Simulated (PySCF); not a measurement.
Gas-phase reaction: BHCl₂ + HCl = BH₂ + 3 Cl

Method: PySCF energies plus ideal-gas RRHO corrections (1 bar). S°(298 K) at PBE0/def2-TZVP differs from the NASA 1993 table for BH₂ (+14 J/mol/K); whether the harmonic model or the table's entry is off was not settled. † marks an energy on the PBE0/def2-TZVP geometry and frequencies; other levels use their own. MP2 and CCSD(T) freeze the core. 6-31G* has spherical d functions here. Open shells (unrestricted): BH₂ (multiplicity 2), Cl (multiplicity 2, electronic degeneracy 6); the rest are closed-shell singlets. Spin-orbit splitting is ignored; it lowers the true energy and changes the entropy of Cl. B3LYP is the form with VWN-RPA correlation. MP2 isn't extrapolated to the basis-set limit; its ΔH°(298 K) is 1005.8 kJ in def2-SVP and 1055.6 kJ in def2-TZVPP. CCSD(T) isn't extrapolated to the basis-set limit; its ΔH°(298 K) is 971.9 kJ in def2-SVP and 1004.3 kJ in def2-TZVPP. The harmonic model lacks anharmonicity and excited electronic states, which grow with temperature; levels with a mode under 35 cm⁻¹ are left out.

```csv
level,"ΔE electronic, kJ","ΔH°(298 K), kJ","ΔS°(298 K), J/K","ΔG°(800 K), kJ"
B3LYP/6-31G*,979,968,244,770
B3LYP/def2-TZVP†,999,988,244,789
CCSD(T)/def2-SVP†,983,972,244,773
HF/def2-TZVP†,741,730,244,531
M06-2X/def2-TZVP†,1040,1029,244,831
MP2/def2-SVP†,1017,1006,244,807
PBE/def2-SVP,1080,1069,244,871
PBE/def2-TZVP†,1069,1058,244,859
PBE0/def2-SVP†,1049,1038,244,839
LDA/def2-TZVP†,1227,1216,244,1017
```
ΔH° is lowest at HF/def2-TZVP† and highest at LDA/def2-TZVP†. No reference value is set beside these.
